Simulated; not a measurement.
# CeSnO3 in P4bm, a phase reached by a soft mode: following an unstable mode, part 2 of 2

Which phase does CeSnO3 in P4bm, a phase reached by a soft mode fall into along its unstable mode, and how much energy does it gain?

DFT PBEsol, scalar-relativistic, plane waves, PAW; PAW set soft_1.

So far. Step 5 (Energy along the mode, all amplitudes (two of the runs …): The lowest of the steps tried is the last one, at 0.6 Å, 8.93 meV/atom below the parent; the bottom of the well need not coincide with a step. Step 7 (The new phase in its own primitive cell): The largest force component left is 0.83 meV/Å and the pressure is 0.001 GPa, within the tolerances set. The cell now holds 15.79 Å³/atom.

The structure was built from a prototype and need not be the compound's stable phase.

## (8) Modes of the new phase (continued)

Without the LO-TO term. Patterns of degenerate modes are one choice out of their space. Modes at Γ, with each element's share of the kinetic energy (negative means imaginary):

| mode | frequency (cm⁻¹) | symmetry | Sn % | Ce % | O % |
| --- | --- | --- | --- | --- | --- |
| 1 | -76.1 | A'' | 52 | 3 | 45 |
| 2 | 0.0 | acoustic | 39 | 46 | 16 |
| 3 | 0.0 | acoustic | 39 | 46 | 16 |
| 4 | 0.0 | acoustic | 39 | 46 | 16 |
| 5 | 69.9 | A' | 62 | 20 | 18 |
| 6 | 82.4 | A'' | 64 | 19 | 17 |
| 7 | 86.5 | A' | 65 | 17 | 18 |
| 8 | 99.7 | A'' | 3 | 95 | 2 |
| 9 | 120.3 | A'' | 66 | 2 | 32 |
| 10 | 144.1 | A'' | 39 | 47 | 15 |
| 11 | 145.2 | A' | 42 | 35 | 23 |
| 12 | 155.6 | A' | 7 | 39 | 53 |
| 13 | 166.4 | A' | 9 | 24 | 66 |
| 14 | 170.2 | A'' | 10 | 11 | 79 |
| 15 | 218.1 | A' | 11 | 35 | 54 |
| 16 | 227.2 | A' | 3 | 4 | 92 |
| 17 | 237.1 | A'' | 14 | 61 | 25 |
| 18 | 248.6 | A'' | 2 | 7 | 91 |
| 19 | 252.3 | A' | 11 | 18 | 71 |
| 20 | 291.4 | A' | 1 | 8 | 90 |
| 21 | 316.7 | A' | 6 | 4 | 90 |
| 22 | 317.0 | A'' | 3 | 1 | 97 |
| 23 | 319.8 | A'' | 3 | 2 | 94 |
| 24 | 328.0 | A' | 4 | 1 | 95 |
| 25 | 346.2 | A'' | 1 | 3 | 96 |
| 26 | 397.9 | A' | 0 | 2 | 98 |
| 27 | 399.4 | A'' | 0 | 2 | 98 |
| 28 | 410.7 | A'' | 5 | 0 | 95 |
| 29 | 439.6 | A' | 1 | 0 | 98 |
| 30 | 603.6 | A'' | 0 | 0 | 99 |

Optical modes at the zone centre, without and with the macroscopic field of the longitudinal modes; each column is sorted by frequency, so a row need not hold one and the same mode. Modes with and without the field, by row:

| rank among optical modes | no field (cm⁻¹) | q along (1, 0, 0) (cm⁻¹) | q along (0, 1, 0) (cm⁻¹) | q along (0, 0, 1) (cm⁻¹) |
| --- | --- | --- | --- | --- |
| 1 | -76.1 | -76.1 | -49.1 | -76.1 |
| 2 | 69.9 | 78.1 | 69.9 | 79.6 |
| 3 | 82.4 | 82.4 | 86.5 | 82.4 |
| 4 | 86.5 | 86.5 | 92.9 | 98.6 |
| 5 | 99.7 | 99.7 | 99.7 | 99.7 |
| 6 | 120.3 | 120.3 | 120.3 | 120.3 |
| 7 | 144.1 | 144.1 | 145.2 | 144.1 |
| 8 | 145.2 | 145.8 | 147 | 147.2 |
| 9 | 155.6 | 166.3 | 155.6 | 156.1 |
| 10 | 166.4 | 170.2 | 166.4 | 170.2 |
| 11 | 170.2 | 192 | 178.7 | 201.4 |
| 12 | 218.1 | 218.8 | 218.1 | 226.1 |
| 13 | 227.2 | 237.1 | 227.2 | 237 |
| 14 | 237.1 | 246.5 | 237.5 | 237.1 |
| 15 | 248.6 | 248.6 | 252.3 | 248.6 |
| 16 | 252.3 | 262.4 | 280.7 | 257.2 |
| 17 | 291.4 | 291.6 | 291.4 | 291.4 |
| 18 | 316.7 | 317 | 316.7 | 317 |
| 19 | 317 | 319.8 | 317 | 319.8 |
| 20 | 319.8 | 324.7 | 327.4 | 325.1 |
| 21 | 328 | 346.2 | 328 | 346.2 |
| 22 | 346.2 | 392.5 | 370.5 | 368.6 |
| 23 | 397.9 | 399.4 | 397.9 | 399.4 |
| 24 | 399.4 | 410.7 | 407.6 | 410.7 |
| 25 | 410.7 | 436.9 | 439.6 | 438.2 |
| 26 | 439.6 | 490.1 | 538.7 | 543.9 |
| 27 | 603.6 | 603.6 | 604.2 | 603.6 |

Born charge (rows field, columns displacement) (e), principal values of the symmetric part by kind of site:

| atom | atoms with these values | low | middle | high | mean |
| --- | --- | --- | --- | --- | --- |
| Sn1 | 2 | 2.50 | 2.98 | 3.91 | 3.13 |
| Ce3 | 2 | 5.31 | 6.20 | 6.69 | 6.07 |
| O5 | 2 | -4.33 | -2.84 | -1.52 | -2.90 |
| O6 | 2 | -5.26 | -2.76 | -1.79 | -3.27 |
| O9 | 2 | -3.88 | -3.26 | -1.95 | -3.03 |

In full for Ce3:

```
 5.36  0.11  0.20
-0.50  6.37 -0.64
 0.13  0.20  6.47
```

High-frequency dielectric tensor:

```
7.86 0.00 0.44
0.00 8.72 0.00
0.44 0.00 8.32
```

Transverse modes; imaginary modes are left out. Lines of the infrared spectrum (strongest = 100):

| position (cm⁻¹) | lines merged | relative intensity |
| --- | --- | --- |
| 70 | 1 | 20 |
| 82 | 1 | 4.9 |
| 86 | 1 | 5.4 |
| 100 | 1 | 0.0 |
| 120 | 1 | 0.0 |
| 144 | 1 | 3.1 |
| 145 | 1 | 8.0 |
| 156 | 1 | 43 |
| 166 | 1 | 42 |
| 170 | 1 | 8.7 |
| 218 | 1 | 12 |
| 227 | 1 | 22 |
| 237 | 1 | 2.0 |
| 249 | 1 | 46 |
| 252 | 1 | 6.6 |
| 291 | 1 | 0.8 |
| 317 | 2 | 100 |
| 320 | 1 | 17 |
| 328 | 1 | 37 |
| 346 | 1 | 34 |
| 398 | 1 | 46 |
| 399 | 1 | 39 |
| 411 | 1 | 17 |
| 440 | 1 | 3.0 |
| 604 | 1 | 0.3 |

Before it was imposed, the acoustic sum rule was missed by 1.5e-4 eV/Å² and the charge sum rule by 0.017 e. Small misses are needed for a sound result but don't prove that mesh and cutoff are converged. The lowest optical mode is imaginary, 76.1i cm⁻¹, so the energy falls along it.

## (9) The phases reached

The phases reached along the modes that were followed are set side by side.

Energies are those of the first relaxation, on the mesh of the frozen mode; space group, volume and gap are those of the last relaxation. Phases, by row:

| mode frozen in | space group | energy from parent (meV/atom) | volume (Å³/atom) | gap on mesh (eV) | lowest zone-centre optical mode (cm⁻¹) | largest shift (Å) |
| --- | --- | --- | --- | --- | --- | --- |
| parent | P4bm | 0 | 16.24 | 1.287 | – | – |
| q = (0, 0, 0), 68i cm⁻¹ | Cm | -60.58 | 16.37 | 1.035 | 64.3 | 0.709 |
| q = (0, 0, 0), 68i cm⁻¹ | Pc | -39.47 | 15.79 | 0.966 | -76.1 | 0.683 |

## (10) Summary of results

```json
{
  "unstable mode of the parent": "q = (0, 0, 0), 68i cm⁻¹",
  "depth at the lowest point sampled": "8.93 meV/atom",
  "largest atomic shift at that point": "0.6 Å",
  "space group reached (within 0.01 Å)": "Pc",
  "energy gained over the parent (first relaxation, on the mesh of the frozen mode)": "39.5 meV/atom",
  "volume per atom, phase reached": "15.8 Å³",
  "gap on the k-mesh, phase reached": "0.966 eV",
  "lowest optical zone-centre mode, phase reached": "-76.1 cm⁻¹",
  "highest optical mode at the zone centre (no LO-TO term), phase reached": "604 cm⁻¹"
}
```

**Reading.** Along this mode the structure falls into Pc, 39.5 meV/atom below the parent. At the parent's cell the well is 8.934 meV/atom deep on the steps tried, with its lowest point at a shift of 0.6 Å. That is the last step tried, so the steps alone don't bracket the bottom of the well. Relaxing atoms and cell changes the gain by +30.54 meV/atom against the lowest step (energies at zero smearing). Most of the total comes from this relaxation. The new phase still has an imaginary mode at the zone centre of its cell, so it is a saddle point on the way to a lower structure. Of the 2 patterns followed to their end from this parent, this one ends 21.1 meV/atom above the lowest, Cm. Each path keeps the symmetry of its pattern, so a lower phase may lie along a pattern not tried. The 4f shell is treated without a U, so valence and screening may be off. Spin-orbit coupling is left out, which can matter for the heavy elements here. The PAW files were made for PBE and serve the other functionals too. The starting cell was built on a prototype and not taken from a measurement, so the phase need not exist.

Wall times in the study that this comes from, which may hold more runs than are used here (PBEsol, CeSnO3, cutoff 420 eV), all on 8 threads of Intel Xeon 6975P-C (Granite Rapids), shared host:

| run | atoms | k-mesh | q-mesh | runs | wall time |
| --- | --- | --- | --- | --- | --- |
| SCF | 5 | 4×4×4 | – | 1 | 0.5 s |
| cell relaxation | 5 | 6×6×6 | – | 1 | 4 s |
| cell relaxation | 5 | 8×8×8 | – | 1 | 1.8 s |
| DFPT phonons | 5 | 8×8×8 | – | 1 | 28 s |
| cell relaxation | 5 | 12×12×12 | – | 1 | 2.8 s |
| DFPT phonons | 5 | 12×12×12 | – | 1 | 73 s |
| DFPT phonons | 5 | 12×12×12 | 4×4×4 | 1 | 13 min |
| SCF | 10 | 6×4×4 | – | 8 | 1.8 to 2.4 s each |
| cell relaxation | 10 | 6×4×4 | – | 1 | 19 s |
| cell relaxation | 10 | 6×6×6 | – | 7 | 9.9 s to 3.5 min each |
| DFPT phonons | 10 | 6×6×6 | – | 4 | 2.4 to 7 min each |
| SCF | 20 | 6×6×6 | – | 8 | 7.3 to 10 s each |
| cell relaxation | 20 | 6×6×6 | – | 1 | 74 s |
| SCF | 10 | 6×6×6 | – | 24 | 3.2 to 11 s each |

[Logs are printed without paths, hosts, clocks, repeated set-up lines and the standing remarks that a program may print on its own settings, such as how far it seeks lower states.]

[Hosts, paths, dates, database ids (printed as entryN), source tags and the programs' standing remarks are cut or masked in the printed files.]
